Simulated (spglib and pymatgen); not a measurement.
This cell was written in a non-standard basis with a shifted origin.

```xyz
19
Lattice="-6.2023 5.9556 14.1482 13.7258 -3.7103 1.9995 1.2527 5.9999 14.6080" Properties=species:S:1:pos:R:3 pbc="T T T"
Cu    -0.7506     5.3234    14.4236
Cu     9.8826     1.4123    12.3255
Cu     3.0021     6.2654    21.8519
Cu    12.2970     0.5107    11.8012
K      3.0073     4.2973    14.9348
K      5.4465     1.3359     7.1923
Se     7.3873     3.1493    15.6993
Se    10.4236     0.5870    10.0156
Se     6.5582     1.8527    10.2292
Se    -5.1358     8.4395    20.5761
Se     1.1257     5.7944    18.1377
Se    11.7560     1.3360    14.1111
Se    -2.3681     6.2904    16.0513
Se     1.8956     3.7806    11.8980
Se     4.6196     5.2984    20.2241
Y      1.6827     3.0636     9.1426
Y      6.7711     2.5696    12.9845
Y     -3.9550     7.4070    18.2390
Y      6.2065     4.1818    18.0364
```

Q: Find the space group, the conventional cell and the occupied Wyckoff positions.

A: Monoclinic, point group 2/m, Pearson symbol mS38; the primitive cell holds 19 atoms. Sites, in one of the equivalent choices of origin:

Space group C2/m (No. 12); a = 14.358 Å, b = 4.123 Å, c = 16.556 Å, α = 90.00°, β = 109.39°, γ = 90.00°

```csv
atom,site,symmetry,x,y,z
K,4i,m,0.0327,0.0000,0.2690
Y,4i,m,0.2319,0.0000,0.1030
Y,4i,m,0.3449,0.0000,0.4441
Cu,4i,m,0.4252,0.0000,0.0291
Cu,4i,m,0.2400,0.0000,0.7286
Se,4i,m,0.3654,0.5000,0.0780
Se,4i,m,0.1071,0.5000,0.1296
Se,4i,m,0.3556,0.0000,0.2774
Se,4i,m,0.3019,0.0000,0.6048
Se,2c,2/m,0.5000,0.5000,0.5000
```

Structure: Materials Project mp-863763, relaxed with DFT. (spglib and pymatgen; tolerance 0.01 Å.)
